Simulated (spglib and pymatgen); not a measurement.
Yb2Sn5Pt3 in Pnma

Space group Pnma (No. 62); a = 7.4375 Å, b = 4.4933 Å, c = 26.7432 Å, α = β = γ = 90.00°

```
atom  site  symmetry       x       y       z
----  ----  --------  ------  ------  ------
Yb      4c       .m.  0.2486  0.2500  0.5771
Yb      4c       .m.  0.2170  0.2500  0.2730
Sn      4c       .m.  0.2154  0.7500  0.3689
Sn      4c       .m.  0.1203  0.2500  0.7017
Sn      4c       .m.  0.0383  0.2500  0.4566
Sn      4c       .m.  0.0939  0.2500  0.1531
Sn      4c       .m.  0.4647  0.2500  0.4565
Pt      4c       .m.  0.0007  0.2500  0.7987
Pt      4c       .m.  0.4646  0.2500  0.1434
Pt      4c       .m.  0.2427  0.2500  0.9722
```

**Question.** Do the factor-group analysis of the Γ-point phonons.

**Answer.** Point group mmm, 40 atoms in the primitive cell, 120 modes. Γ = 20Ag + 10B1g + 20B2g + 10B3g + 10Au + 20B1u + 10B2u + 20B3u. Acoustic: B1u + B2u + B3u. IR active: 19B1u + 9B2u + 19B3u. Raman active: 20Ag + 10B1g + 20B2g + 10B3g. Silent: 10Au. (Labels as in phonopy's character tables, standard setting.)

**Question.** State what symmetry allows for the dielectric, piezoelectric and elastic tensors.

**Answer.** 
```
Quantity                                                                               Result
------------------------  -------------------------------------------------------------------
Point group                                                                               mmm
Centre of inversion                                                                       yes
Chiral (Sohncke) group                                                                     no
Spontaneous polarisation                                                            forbidden
Dielectric tensor                                       3 independent; non-zero ε11, ε22, ε33
Piezoelectric tensor                                                                 all zero
Elastic tensor            9 independent; non-zero C11, C12, C13, C22, C23, C33, C44, C55, C66
```

(Cartesian frame: a along x, b in the xy plane; Voigt indices.)

Structure: Materials Project mp-21820, relaxed with DFT. By spglib and pymatgen, symprec 0.01 Å.
